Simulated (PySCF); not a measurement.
Gas-phase reaction: 2 SiCl2 + 2 ClO → 2 SiOCl2 + Cl2

Energies from PySCF (xtb for GFN2), thermal terms from the rigid-rotor harmonic-oscillator model, ideal gas at 1 bar. † marks an energy on the PBE0/def2-TZVP geometry and frequencies; other levels use their own. 6-31G* has spherical d functions here. Open shells (unrestricted): ClO (multiplicity 2, electronic degeneracy 4); the rest are closed-shell singlets. GFN2 has no spin-polarisation term. Spin-orbit splitting is ignored; it lowers the true energy and changes the entropy of ClO. B3LYP is the form with VWN-RPA correlation. SiOCl2: computed as isolated molecules; such fragments, hydroxides, amides, oligomers or adducts are transient or little studied in the gas. The harmonic model lacks anharmonicity and excited electronic states, which grow with temperature; levels with a mode under 35 cm⁻¹ are left out.

ΔH° and ΔS° at 298 K: B3LYP/6-31G* -678 kJ, -191 J/K; B3LYP/def2-TZVP† -719 kJ, -191 J/K; BLYP/def2-TZVP† -692 kJ, -191 J/K; GFN2-xTB -1128 kJ, -186 J/K; PBE/def2-SVP -699 kJ, -188 J/K.

**Question.** With the heat capacities included, give log10 K (1 bar) at 500, 1000, 1200, 1400, 2000 K from B3LYP/6-31G*, B3LYP/def2-TZVP†, BLYP/def2-TZVP†, GFN2-xTB, PBE/def2-SVP.

**Answer.** 
```tsv
T (K)	B3LYP/6-31G*	B3LYP/def2-TZVP†	BLYP/def2-TZVP†	GFN2-xTB	PBE/def2-SVP
500	60.8	65.1	62.3	108.1	63.2
1000	25.5	27.6	26.2	49.2	26.8
1200	19.6	21.4	20.2	39.4	20.8
1400	15.5	17.0	16.0	32.5	16.5
2000	8.0	9.1	8.4	20.0	8.8
```
